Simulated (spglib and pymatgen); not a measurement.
Simulated powder pattern, Cu Kα1, λ = 1.54056 Å (kinematic, ideal powder, no thermal factors, no anomalous dispersion; the 14 strongest lines at most, above 1 %, up to 2θ = 90°):

```json
[
 {"2θ (°)": "22.81", "I/Imax (%)": "34"},
 {"2θ (°)": "23.33", "I/Imax (%)": "36"},
 {"2θ (°)": "23.35", "I/Imax (%)": "38"},
 {"2θ (°)": "25.97", "I/Imax (%)": "20"},
 {"2θ (°)": "26.30", "I/Imax (%)": "20"},
 {"2θ (°)": "27.24", "I/Imax (%)": "27"},
 {"2θ (°)": "27.31", "I/Imax (%)": "37"},
 {"2θ (°)": "30.70", "I/Imax (%)": "100"},
 {"2θ (°)": "30.79", "I/Imax (%)": "82"},
 {"2θ (°)": "32.07", "I/Imax (%)": "28"},
 {"2θ (°)": "33.50", "I/Imax (%)": "27"},
 {"2θ (°)": "33.92", "I/Imax (%)": "16"},
 {"2θ (°)": "47.35", "I/Imax (%)": "56"},
 {"2θ (°)": "53.19", "I/Imax (%)": "23"}
]
```

**Question.** Which structure gives this pattern?
(A) Tl5Se2Cl, P4/ncc, origin choice 1 (No. 130), a = b = 8.6840 Å, c = 12.9898 Å, α = β = γ = 90.00°
(B) TlGaSe2, C2/c (No. 15), a = 10.8540 Å, b = 10.8505 Å, c = 15.8241 Å, α = γ = 90.00°, β = 100.11°
(C) TlGaSe2, Cc (No. 9), a = 10.9663 Å, b = 10.9648 Å, c = 15.8976 Å, α = γ = 90.00°, β = 100.10°
(D) Tl3B3Se10, P-1 (No. 2), a = 7.3112 Å, b = 8.3193 Å, c = 14.8623 Å, α = 103.96°, β = 94.70°, γ = 93.48°

**Answer.** B, TlGaSe2, C2/c (No. 15), a = 10.8540 Å, b = 10.8505 Å, c = 15.8241 Å, α = γ = 90.00°, β = 100.11°

Other candidates: Tl5Se2Cl, DFT-relaxed, Materials Project mp-28920; Tl3B3Se10, DFT-relaxed, Materials Project mp-542058; TlGaSe2, DFT-relaxed, Materials Project mp-680555.

Structure: Materials Project mp-17254, relaxed with DFT. Analysis: spglib and pymatgen, 0.01 Å.
